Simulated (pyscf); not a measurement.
F–C(F)(Cl)–Cl (SMILES FC(F)(Cl)Cl) + H• (SMILES [H]) → HF (SMILES F) + F–C•(Cl)–Cl (SMILES F[C](Cl)Cl) (atom transfer; doublet surface; C–F broken, F–H formed). Structures and frequencies: ωB97X-D3(BJ)/def2-SVP in PySCF. Energies in kJ/mol from the separated reactants.

```json
[
 {"level": "ωB97X-D3(BJ)/def2-TZVP", "barrier": "152.5", "reaction energy": "-90.1"},
 {"level": "PBE/def2-TZVP", "barrier": "?", "reaction energy": "?"},
 {"level": "r²SCAN/def2-TZVP", "barrier": "100.5", "reaction energy": "-97.5"},
 {"level": "PBE0-D3(BJ)/def2-TZVP", "barrier": "126.9", "reaction energy": "-92.2"},
 {"level": "M06-2X/def2-TZVP", "barrier": "?", "reaction energy": "-87.1"},
 {"level": "ωB97M-D3(BJ)/def2-TZVP", "barrier": "144.0", "reaction energy": "-88.6"}
]
```

Task: Some entries are withheld; supply them.

Result: 
- PBE/def2-TZVP, barrier: 92.3
- PBE/def2-TZVP, reaction energy: -93.1
- M06-2X/def2-TZVP, barrier: 149.6

The functionals in the table span 60.2 kJ/mol in this barrier, from PBE to ωB97X-D3(BJ). One saddle was located; it need not be the lowest between these sides. The angle at the transferred F is 175°.
